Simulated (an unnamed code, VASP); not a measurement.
## Cross-check of NiSb (Breithauptite) between VASP and the unnamed code

One calculation is typed for both programs; each brings its own data sets and cutoff. How far apart do they land? The cell comes out of the VASP series on this material, whose earlier steps may have relaxed, scaled or displaced it; both programs get it as it stands.

Method: plane waves, with VASP 6.6.1 beside it; relaxation of cell and atoms at PBEsol with D3(BJ), in the unnamed code.

## 1. Set-up

It takes space group P6_3/mmc (No. 194, hexagonal). Conventional cell: a = 3.865 Å, b = 3.865 Å, c = 5.027 Å, α = 90.00°, β = 90.00°, γ = 120.00°. Sb has 6 Ni at 2.56 Å nearest. Nearest to Ni lie 2 Ni at 2.51 Å and 6 Sb at 2.56 Å. Farther neighbours are not listed.

## 2. VASP: relaxation of cell and atoms, PBEsol with D3(BJ)

The relaxed volume is the usual yardstick between codes: its relative difference is about their pressure difference at one cell divided by the bulk modulus.

Lines of VASP's logs that name or quote its potential files are left out.

The input, INCAR:

```
SYSTEM = NiSb
PREC = Accurate
ENCUT = 450
EDIFF = 1E-06
NELM = 100
ISMEAR = 0
SIGMA = 0.05
LREAL = .FALSE.
ALGO = Normal
GGA = PS
IVDW = 12
NBANDS = 23
ISPIN = 2
MAGMOM = 0 0 0 0
LASPH = .TRUE.
LMAXMIX = 4
LORBIT = 11
LWAVE = .FALSE.
LCHARG = .FALSE.
KPAR = 8
IBRION = 2
NSW = 50
ISIF = 3
EDIFFG = -0.006
```

The input, POSCAR:

```
NiSb
1.0
    3.8652309666      0.0000000000      0.0000000000
   -1.9326154833      3.3473882086      0.0000000000
    0.0000000000      0.0000000000      5.0271741660
Sb Ni
2 2
Direct
    0.6666666667      0.3333333333      0.7500000000
    0.3333333333      0.6666666667      0.2500000000
    0.0000000000      0.0000000000      0.5000000000
    0.0000000000      0.0000000000      0.0000000000
```

The input, KPOINTS:

```
Automatic mesh
0
Gamma
12 12 8
0 0 0
```

The projector-augmented-wave data sets are Sb and Ni (PBE family, release 64).

Started as:

```sh
mpirun -np 8 vasp_std
```

Numbers of over 12 decimals in the logs are rounded to 6 here.

The program printed:

```text
[banner, memory and clock lines left out]
running    8 mpi-ranks, on    1 nodes
 distrk:  each k-point on    1 cores,    8 groups
 distr:  one band on    1 cores,    1 groups

 POSCAR found type information on POSCAR SbNi
 POSCAR found :  2 types and       4 ions
|                                                                             |
|           W    W    AA    RRRRR   N    N  II  N    N   GGGG   !!!           |
|           W    W   A  A   R    R  NN   N  II  NN   N  G    G  !!!           |
|           W    W  A    A  R    R  N N  N  II  N N  N  G       !!!           |
|           W WW W  AAAAAA  RRRRR   N  N N  II  N  N N  G  GGG   !            |
|           WW  WW  A    A  R   R   N   NN  II  N   NN  G    G                |
|           W    W  A    A  R    R  N    N  II  N    N   GGGG   !!!           |
|                                                                             |
|     For optimal performance we recommend to set                             |
|       NCORE = 2 up to number-of-cores-per-socket                            |
|     NCORE specifies how many cores store one orbital (NPAR=cpu/NCORE).      |
|     This setting can greatly improve the performance of VASP for DFT.       |
|     The default, NCORE=1 might be grossly inefficient on modern             |
|     multi-core architectures or massively parallel machines. Do your        |
|     Unfortunately you need to use the default for GW and RPA                |
|     calculations (for HF NCORE is supported but not extensively tested      |
|     yet).                                                                   |
|                                                                             |

|                                                                             |
|               ----> ADVICE to this user running VASP <----                  |
|                                                                             |
|     You enforced a specific xc type in the INCAR file but a different       |
|     [... a line on the potential file left out ...]
|     I HOPE YOU KNOW WHAT YOU ARE DOING!                                     |
|                                                                             |

 LDA part: xc-table for (Slater+PW92), standard interpolation
 POSCAR, INCAR and KPOINTS ok, starting setup
 FFT: planning ... GRIDC
 FFT: planning ... GRID_SOFT
 FFT: planning ... GRID
 WAVECAR not read
 entering main loop
       N       E                     dE             d eps       ncg     rms          rms(c)
DAV:   1     0.159922324104E+03    0.15992E+03   -0.11201E+04  8756   0.122E+03
DAV:   2    -0.158579487873E+02   -0.17578E+03   -0.16715E+03  9118   0.269E+02
DAV:   3    -0.242343568252E+02   -0.83764E+01   -0.81833E+01 10811   0.729E+01
DAV:   4    -0.244043899180E+02   -0.17003E+00   -0.16979E+00  9855   0.997E+00
DAV:   5    -0.244102113744E+02   -0.58215E-02   -0.58209E-02 11481   0.192E+00    0.148E+01
DAV:   6    -0.270288242712E+02   -0.26186E+01   -0.29323E+01  9958   0.975E+01    0.179E+01
DAV:   7    -0.226960218043E+02    0.43328E+01   -0.11399E+01 10343   0.681E+01    0.365E+00
DAV:   8    -0.226997019426E+02   -0.36801E-02   -0.95711E-01 12539   0.873E+00    0.251E+00
DAV:   9    -0.226473764134E+02    0.52326E-01   -0.17877E-01 10301   0.702E+00    0.451E-01
DAV:  10    -0.226476790332E+02   -0.30262E-03   -0.58535E-03 10112   0.725E-01    0.345E-01
DAV:  11    -0.226473300255E+02    0.34901E-03   -0.64781E-04  9472   0.222E-01    0.896E-02
DAV:  12    -0.226472497067E+02    0.80319E-04   -0.20099E-04 11446   0.243E-01    0.390E-02
DAV:  13    -0.226472485488E+02    0.11580E-05   -0.21789E-05  9939   0.343E-02    0.278E-02
DAV:  14    -0.226472470948E+02    0.14540E-05   -0.34706E-06  9691   0.138E-02    0.401E-03
DAV:  15    -0.226472467634E+02    0.33140E-06   -0.33996E-07  5343   0.512E-03
   1 F= -.24754990E+02 E0= -.24754074E+02  d E =-.247550E+02  mag=    -0.0000
 curvature:   0.00 expect dE= 0.000E+00 dE for cont linesearch  0.000E+00
 trial: gam= 0.00000 g(F)=  0.980E-47 g(S)=  0.204E-05 ort = 0.000E+00 (trialstep = 0.100E+01)
 search vector abs. value=  0.204E-05
 reached required accuracy - stopping structural energy minimisation
```

Parts of OUTCAR (step 2):

```text
ion  position               nearest neighbor table
   1  0.667  0.333  0.750-   3 2.56   4 2.56   3 2.56   4 2.56   3 2.56   4 2.56   2 3.36   2 3.36
                             2 3.36   2 3.36   2 3.36   2 3.36
   2  0.333  0.667  0.250-   3 2.56   4 2.56   3 2.56   4 2.56   3 2.56   4 2.56   1 3.36   1 3.36
                             1 3.36   1 3.36   1 3.36   1 3.36
   3  0.000  0.000  0.500-   4 2.51   4 2.51   1 2.56   2 2.56   1 2.56   2 2.56   1 2.56   2 2.56

  LATTYP: Found a hexagonal cell.
 ALAT       =     3.8652309666
 C/A-ratio  =     1.3006141701

 Subroutine GETGRP returns: Found 24 space group operations
 (whereof 12 operations were pure point group operations)

The static configuration has the point symmetry D_3d.
 The point group associated with its full space group is D_6h.

 Found     95 irreducible k-points:

   k-points           NKPTS =     95   k-points in BZ     NKDIM =     95   number of bands    NBANDS=     23

   dimension x,y,z NGX =    28 NGY =   28 NGZ =   36
   dimension x,y,z NGXF=    56 NGYF=   56 NGZF=   72

   ENCUT  =  450.0 eV  33.07 Ry    5.75 a.u.   6.69  6.69  8.70*2*pi/ulx,y,z

   NELECT =      30.0000    total number of electrons

 k-points in reciprocal lattice and weights: Automatic mesh
   0.00000000  0.00000000  0.00000000       0.001
   0.08333333  0.00000000  0.00000000       0.005
   0.16666667  0.00000000  0.00000000       0.005
   0.25000000  0.00000000  0.00000000       0.005
   0.33333333  0.00000000  0.00000000       0.005
   0.41666667 -0.00000000  0.00000000       0.005
   0.50000000  0.00000000  0.00000000       0.003
   0.08333333  0.08333333  0.00000000       0.005
   0.16666667  0.08333333  0.00000000       0.010
[...]
0.33333333  0.25000000  0.50000000       0.010
   0.33333333  0.33333333  0.50000000       0.002

 average (electrostatic) potential at core
       1 -82.0476       2 -82.0476       3 -80.6897       4 -80.6897

 E-fermi :  10.7088

 spin component 1
 k-point     1 :       0.0000    0.0000    0.0000
  band No.  band energies     occupation
    ...
      9       8.3718      1.00000
     10       8.3718      1.00000
     11       9.2300      1.00000
     12       9.2300      1.00000
     13      10.6546      0.93749
     14      11.2766      0.00000
     15      11.2766      0.00000
     16      13.2881      0.00000
     17      13.2881      0.00000
     18      13.8077      0.00000
    ...

 k-point     2 :       0.0833    0.0000    0.0000
  band No.  band energies     occupation
    ...
     10       8.3890      1.00000
     11       9.2246      1.00000
     12       9.2308      1.00000
     13      10.5830      0.99981
     14      10.6241      0.99175
     15      10.9335      0.00000
     16      12.7499      0.00000
     17      13.6084      0.00000
     18      14.8105      0.00000
     19      14.8121      0.00000
    ...

 k-point     3 :       0.1667    0.0000    0.0000
  band No.  band energies     occupation
    ...
     11       9.2107      1.00000
     12       9.2331      1.00000
     13       9.5068      1.00000
     14      10.2717      1.00000
     15      10.5230      1.00000
     16      12.2104      0.00000
     17      14.1559      0.00000
     18      14.2394      0.00000
     19      15.3995      0.00000
     20      16.6151      0.00000
    ...

 k-point     4 :       0.2500    0.0000    0.0000
  band No.  band energies     occupation
    ...
     11       8.8432      1.00000
     12       9.1932      1.00000
     13       9.2369      1.00000
     14       9.5995      1.00000
     15      10.3073      1.00000
     16      11.6232      0.00000
     17      13.3275      0.00000
     18      14.5651      0.00000
     19      14.8568      0.00000
     20      16.9749      0.00000
    ...

 k-point     5 :       0.3333    0.0000    0.0000
  band No.  band energies     occupation
    ...
     11       8.5721      1.00000
     12       9.0139      1.00000
     13       9.1769      1.00000
     14       9.2416      1.00000
     15       9.8860      1.00000
     16      11.0271      0.00000
     17      12.4929      0.00000
     18      14.4097      0.00000
     19      14.7896      0.00000
     20      16.5117      0.00000
    ...

 k-point     6 :       0.4167   -0.0000    0.0000
  band No.  band energies     occupation
    ...
     12       8.6236      1.00000
     13       9.1619      1.00000
     14       9.2459      1.00000
     15       9.2887      1.00000
     16      10.5650      0.99998
     17      12.0217      0.00000
     18      14.1744      0.00000
     19      14.8922      0.00000
     20      16.2028      0.00000
     21      16.3652      0.00000
    ...

 Edisp (eV)   -2.10774

  Total      -0.00837    -0.00837    -0.00537     0.00000    -0.00000     0.00000
  in kB      -0.20626    -0.20626    -0.13233     0.00000    -0.00000     0.00000
  external pressure =       -0.18 kB  Pullay stress =        0.00 kB

  energy-cutoff  :      450.00
  volume of cell :       65.04
      direct lattice vectors                 reciprocal lattice vectors
     3.865230967  0.000000000  0.000000000     0.258716752  0.149370186  0.000000000
    -1.932615483  3.347388209  0.000000000     0.000000000  0.298740372  0.000000000
     0.000000000  0.000000000  5.027174166     0.000000000  0.000000000  0.198918909

 POSITION                                       TOTAL-FORCE (eV/Angst)
 -----------------------------------------------------------------------------------
      1.93262      1.11580      3.77038         0.000000      0.000000      0.000000
     -0.00000      2.23159      1.25679        -0.000000      0.000000      0.000000
      0.00000      0.00000      2.51359        -0.000000      0.000000      0.000000
      0.00000      0.00000      0.00000        -0.000000      0.000000      0.000000
 -----------------------------------------------------------------------------------
    total drift:                               -0.000000      0.000000      0.000000

  FREE ENERGIE OF THE ION-ELECTRON SYSTEM (eV)
  ---------------------------------------------------
  free  energy   TOTEN  =       -24.7549899413 eV

  energy  without entropy=      -24.7531575202  energy(sigma->0) =      -24.75407373

 reached required accuracy - stopping structural energy minimisation

 total charge
# of ion       s       p       d       tot
------------------------------------------
    1        1.126   1.255   0.085   2.466
    2        1.126   1.255   0.085   2.466
    3        0.473   0.538   8.498   9.509
    4        0.473   0.538   8.498   9.509
--------------------------------------------------
tot          3.198   3.586  17.166  23.951

 magnetization (x)
# of ion       s       p       d       tot
------------------------------------------
    1        0.000   0.000   0.000   0.000
    2        0.000   0.000   0.000   0.000
    3       -0.000  -0.000   0.000   0.000
    4       -0.000  -0.000   0.000   0.000
--------------------------------------------------
tot         -0.000   0.000   0.000   0.000

[... 1 further part left out ...]
```

This run allows spin, but its moments start at zero, where symmetry between the spins tends to hold them, although Ni can carry a moment. The PAW data sets were made with PBE, which is usual practice but a small mismatch for other functionals. The run keeps the 24 symmetry operations of its start, so it cannot find a distortion of lower symmetry.

(Continued in part 2 of 2.)

[Lines on the potential files, build, host, timing and source positions are cut from VASP's logs without a mark.]

[Logs are printed without paths, hosts, clocks, repeated set-up lines and the standing remarks that a program may print on its own settings, such as how far it seeks lower states.]

[Hosts, paths, dates, database ids (printed as entryN), source tags and the programs' standing remarks are cut or masked in the printed files.]
